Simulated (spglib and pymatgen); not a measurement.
Space group P6/mmm (No. 191); a = 5.0368 Å, b = 5.0368 Å, c = 9.7640 Å, α = 90.00°, β = 90.00°, γ = 120.00°

```csv
atom,site,symmetry,x,y,z
Tb,1a,6/mmm,0.0000,0.0000,0.0000
Tb,2e,6mm,0.0000,0.0000,0.3416
Co,2c,-6m2,0.3333,0.6667,0.0000
Co,3g,mmm,0.5000,0.5000,0.5000
Co,6i,2mm,0.5000,0.5000,0.2014
B,4h,3m.,0.3333,0.6667,0.3491
```

Do the factor-group analysis of the Γ-point phonons.

Point group 6/mmm, 18 atoms in the primitive cell, 54 modes. Γ = 3A1g + 3B1g + B2g + 4E1g + 3E2g + 6A2u + 2B1u + 3B2u + 8E1u + 3E2u. Acoustic: A2u + E1u. IR active: 5A2u + 7E1u. Raman active: 3A1g + 4E1g + 3E2g. Silent: 3B1g + B2g + 2B1u + 3B2u + 3E2u. (Labels as in phonopy's character tables, standard setting.)

Structure: Materials Project mp-1188805, relaxed with DFT. By spglib and pymatgen, symprec 0.01 Å.
